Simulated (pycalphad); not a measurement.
CALPHAD calculation (pycalphad, COST 507 light-alloy database (1999)), 1 atm. The data set is of 1999 and partly superseded. Amounts are mole fractions of atoms.

Q: Give the equilibrium state of Zn-6.2Cu (at.%) at 490 K.

A: 
```
T = 490.00 K, P = 101325 Pa, N = 1 mol of atoms
G = -23918 J/mol, H = 3356 J/mol, S = 55.66 J/(mol K)  (SER reference)
chemical potentials (J/mol): Zn -21764, Cu -56503
phase             fraction      x(Zn)      x(Cu)
HCP_ZN              0.5864     0.9930     0.0070
HCP_A3              0.4136     0.8600     0.1400
```

Q: Give the equilibrium state of Zn-6.2Cu (at.%) at 770 K.

A: 
```
T = 770.00 K, P = 101325 Pa, N = 1 mol of atoms
G = -41996 J/mol, H = 17465 J/mol, S = 77.22 J/(mol K)  (SER reference)
chemical potentials (J/mol): Zn -40077, Cu -71020
phase             fraction      x(Zn)      x(Cu)
LIQUID              0.8417     0.9558     0.0442
HCP_A3              0.1583     0.8433     0.1567
```

HCP_A3 is hcp; HCP_ZN is hcp (Zn). In Cu-Zn the hcp model also describes the ε phase near CuZn₄.
